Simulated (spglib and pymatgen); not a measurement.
Space group I4/m (No. 87); a = b = 10.886 Å, c = 7.901 Å, α = β = γ = 90.00°

```tsv
atom	site	symmetry	x	y	z
Na	8h	m..	0.3661	0.3174	0.0000
Ti	4e	4..	0.0000	0.0000	0.2438
Si	16i	1	0.3085	0.0121	0.1925
O	16i	1	0.1775	0.0495	0.2686
O	16i	1	0.4015	0.1321	0.1903
O	8h	m..	0.0421	0.3039	0.0000
O	2b	4/m..	0.0000	0.0000	0.5000
O	2a	4/m..	0.0000	0.0000	0.0000
```

Primitive lattice vectors (Å):
```
-5.4431   5.4431   3.9507
 5.4431  -5.4431   3.9507
 5.4431   5.4431  -3.9507
```

### Question
Give the reciprocal lattice vectors (with 2π) and the volume of the Brillouin zone.

### Answer
rows in 1/Å:
```
0.0000  0.5772  0.7952
0.5772  0.0000  0.7952
0.5772  0.5772  0.0000
```

Zone volume 0.5298 Å⁻³.

### Question
How many irreducible k-points remain of a Γ-centred 8×8×8 mesh, with time reversal?

### Answer
78 of 512.

The structure is the DFT-relaxed one (GGA, GGA+U or r2SCAN) of Materials Project entry mp-556283. Worked out with spglib and pymatgen to 0.01 Å.
